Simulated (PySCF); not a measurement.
Gas-phase reaction: 2 VF5 + O2 ⇌ 2 VOF3 + 4 F

Method: PySCF energies (xtb for GFN2) plus ideal-gas RRHO corrections (1 bar). † marks an energy on the PBE0/def2-TZVP geometry and frequencies; other levels use their own. CCSD(T) freezes the core. 6-31G* has spherical d functions here. Open shells (unrestricted): O2 (multiplicity 3), F (multiplicity 2, electronic degeneracy 6); the rest are closed-shell singlets. GFN2 has no spin-polarisation term. Spin-orbit splitting is ignored; it lowers the true energy and changes the entropy of F. B3LYP is the form with VWN-RPA correlation. CCSD(T) isn't extrapolated to the basis-set limit; its ΔH°(298 K) is 609.0 kJ in def2-SVP and 714.2 kJ in def2-TZVPP. The harmonic model lacks anharmonicity and excited electronic states, which grow with temperature; levels with a mode under 35 cm⁻¹ are left out. Soft modes under 120 cm⁻¹ make the harmonic entropy rough for VF5. Warning, large T1 diagnostic: VF5, VOF3 (CCSD(T)/def2-SVP†).

ΔH° and ΔS° at 298 K: B3LYP/6-31G* 900 kJ, 394 J/K; CCSD(T)/def2-SVP† 609 kJ, 394 J/K; GFN2-xTB 1007 kJ, 398 J/K.

### Question
With the heat capacities included, give log10 K (1 bar) at 500, 600, 800, 1000, 1800 K from B3LYP/6-31G*, CCSD(T)/def2-SVP†, GFN2-xTB.

### Answer
| T (K) | B3LYP/6-31G* | CCSD(T)/def2-SVP† | GFN2-xTB |
|---|---|---|---|
| 500 | -73.4 | -43.0 | -84.4 |
| 600 | -57.7 | -32.4 | -66.8 |
| 800 | -38.0 | -19.1 | -44.9 |
| 1000 | -26.3 | -11.1 | -31.7 |
| 1800 | -5.3 | 3.1 | -8.3 |
